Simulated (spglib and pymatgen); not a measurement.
**SrMnSb$_{2}$: a form to analyse**

SrMnSb2: tetragonal, a = 4.4170 Å, b = 4.4170 Å, c = 11.7201 Å, α = 90.00°, β = 90.00°, γ = 90.00°.

Q: Compute d for (1 -2 3) and (2 0 -1) and their interplanar angle.

A: d(1 -2 3) = 1.763 Å, d(2 0 -1) = 2.170 Å, angle between normals 72.0°; both lie in the zone [274].

Q: Give the spacings of the planes (3 1 -1) and (122) and the angle between them.

A: d(3 1 -1) = 1.387 Å, d(122) = 1.872 Å, angle between normals 51.1°; both lie in the zone [4 -7 5].

Q: Compute d for (221) and (211) and their interplanar angle.

A: d(221) = 1.548 Å, d(211) = 1.948 Å, angle between normals 18.3°; both lie in the zone [1 0 -2].

Coordinates from mp-1079721 of the Materials Project (computed, not measured). Worked out with spglib and pymatgen to 0.01 Å.
